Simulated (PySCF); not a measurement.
Gas-phase reaction: 2 AlF2 + O2 = 2 AlOF + 2 F

Energies from PySCF (xtb for GFN2), thermal terms from the rigid-rotor harmonic-oscillator model, ideal gas at 1 bar. 'Table' is the NASA 1993 thermochemical table (part measured, part estimated). After a fit of one offset per element over all species, the range-separated, M06-2X, PBE0/def2-QZVP and CCSD(T)/def2-TZVPP enthalpies, where run, lie to one side of the table for AlF2 (+60 kJ/mol), AlOF (+153 kJ/mol): a fault of the table's entry, another state or a shared error of the levels is possible; this was not checked at source. † marks an energy on the PBE0/def2-TZVP geometry and frequencies; other levels use their own. MP2 and CCSD(T) freeze the core. Open shells (unrestricted): AlF2 (multiplicity 2), O2 (multiplicity 3), F (multiplicity 2); the rest are closed-shell singlets. GFN2 has no spin-polarisation term. Spin-orbit splitting is ignored; it lowers the true energy and changes the entropy of F. B3LYP is the form with VWN-RPA correlation. For this reaction the table lies outside the span of B3LYP, CCSD(T), M06-2X, MP2, PBE0, r2SCAN, ωB97M-V, ωB97X-V in their largest bases here; which side is off was not settled. MP2 isn't extrapolated to the basis-set limit. CCSD(T) isn't extrapolated to the basis-set limit. The table's entry may be an old estimate for AlF2, AlOF (not checked at source). Warning, large T1 diagnostic: AlOF (CCSD(T)/def2-TZVPP†).

```
level                ΔH°(298 K), kJ
-------------------  --------------
table                         384.7
B3LYP/def2-TZVP†              597.5
CCSD(T)/def2-TZVPP†             ___
GFN2-xTB                        ___
MP2/def2-TZVPP†               563.3
PBE/def2-SVP                  661.4
PBE/def2-TZVP†                  ___
PBE0/def2-TZVP                  ___
r2SCAN/def2-TZVP†             628.0
ωB97X-V/def2-TZVP†            612.9
```

### Question
Some entries are withheld; supply them.

### Answer

- CCSD(T)/def2-TZVPP†, ΔH°(298 K), kJ: 553.9
- GFN2-xTB, ΔH°(298 K), kJ: 154.1
- PBE/def2-TZVP†, ΔH°(298 K), kJ: 632.2
- PBE0/def2-TZVP, ΔH°(298 K), kJ: 625.1
